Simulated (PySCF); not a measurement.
Gas-phase reaction: 6 F + C₄H₆ (butadiene) → 2 CH₃CF₃

Energies from PySCF, thermal terms from the rigid-rotor harmonic-oscillator model, ideal gas at 1 bar. † marks an energy on the PBE0/def2-TZVP geometry and frequencies; other levels use their own. MP2 and CCSD(T) freeze the core. 6-31G* has spherical d functions here. Open shells (unrestricted): F (multiplicity 2); the rest are closed-shell singlets. Spin-orbit splitting is ignored; it lowers the true energy and changes the entropy of F. B3LYP is the form with VWN-RPA correlation. MP2 isn't extrapolated to the basis-set limit. CCSD(T) isn't extrapolated to the basis-set limit.

PBE0/def2-QZVP† gives ΔH°(298 K) = -2087 kJ.

What do B3LYP/6-31G*, MP2/def2-SVP†, CCSD(T)/def2-SVP† give?

B3LYP/6-31G*: -2137 kJ; MP2/def2-SVP†: -2123 kJ; CCSD(T)/def2-SVP†: -1986 kJ. For scale, ΔH°(298 K) is -2087 kJ at this level, -2121 kJ at ωB97M-V/def2-TZVP†, and runs from -2704 to -1337 kJ over the 20 levels computed.
